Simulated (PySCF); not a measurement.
Gas-phase reaction: 2 GeCl2 + O2 ⇌ 2 GeO + 4 Cl

Method: PySCF energies (xtb for GFN2) plus ideal-gas RRHO corrections (1 bar). † marks an energy on the PBE0/def2-TZVP geometry and frequencies; other levels use their own. MP2 and CCSD(T) freeze the core. Open shells (unrestricted): O2 (multiplicity 3), Cl (multiplicity 2, electronic degeneracy 6); the rest are closed-shell singlets. GFN2 has no spin-polarisation term. Spin-orbit splitting is ignored; it lowers the true energy and changes the entropy of Cl. Ge: all electrons, no relativistic terms. MP2 isn't extrapolated to the basis-set limit; its ΔH°(298 K) is 644.4 kJ in def2-SVP and 726.4 kJ in def2-TZVPP. CCSD(T) isn't extrapolated to the basis-set limit; its ΔH°(298 K) is 652.2 kJ in def2-SVP and 718.9 kJ in def2-TZVPP. The harmonic model lacks anharmonicity and excited electronic states, which grow with temperature; levels with a mode under 35 cm⁻¹ are left out. Warning, large T1 diagnostic: GeO (CCSD(T)/def2-TZVPP†).

```csv
level,"ΔE electronic, kJ","ΔH°(298 K), kJ","ΔS°(298 K), J/K","ΔG°(1800 K), kJ"
BLYP/def2-TZVP†,753,750,325,155
CCSD(T)/def2-TZVPP†,721,719,325,123
GFN2-xTB,568,566,319,-19
HF/def2-TZVP†,625,623,325,27
MP2/def2-TZVPP†,728,726,325,131
PBE/def2-SVP,877,875,322,283
PBE/def2-TZVP†,856,854,325,259
PBE0/def2-SVP†,865,863,325,267
PBE0/def2-TZVP,854,852,325,256
ωB97X-V/def2-TZVP†,829,826,325,231
```
ΔH° is lowest at GFN2-xTB and highest at PBE/def2-SVP. No reference value is set beside these.
